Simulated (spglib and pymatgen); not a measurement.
Space group P6₃mc (No. 186); a = b = 4.6619 Å, c = 7.4560 Å, α = β = 90.00°, γ = 120.00°

```csv
atom,site,symmetry,x,y,z
Yb,2a,3m.,0.0000,0.0000,0.2482
Zn,2b,3m.,0.6667,0.3333,0.4339
Sn,2b,3m.,0.6667,0.3333,0.0282
```

Question: Which reflections appear in the electron diffraction pattern down [210]?

Answer: one of each Friedel pair, out to 0.91 1/Å (kinematic intensities, thin crystal, no double diffraction; above 0.5 % of the strongest):

| hkl | g (1/Å) | d (Å) | I (%) |
|---|---|---|---|
| 002 | 0.268 | 3.728 | 1.5 |
| 1 -2 0 | 0.429 | 2.331 | 100 |
| 1 -2 2 | 0.506 | 1.976 | 0.5 |
| 1 -2 -2 | 0.506 | 1.976 | 0.5 |
| 004 | 0.536 | 1.864 | 31 |
| 1 -2 4 | 0.687 | 1.456 | 20 |
| 1 -2 -4 | 0.687 | 1.456 | 20 |
| 006 | 0.805 | 1.243 | 7.3 |
| 2 -4 0 | 0.858 | 1.165 | 28 |
| 1 -2 6 | 0.912 | 1.097 | 5.6 |
| 1 -2 -6 | 0.912 | 1.097 | 5.6 |

Coordinates from mp-11831 of the Materials Project (computed, not measured). Worked out with spglib and pymatgen to 0.01 Å.
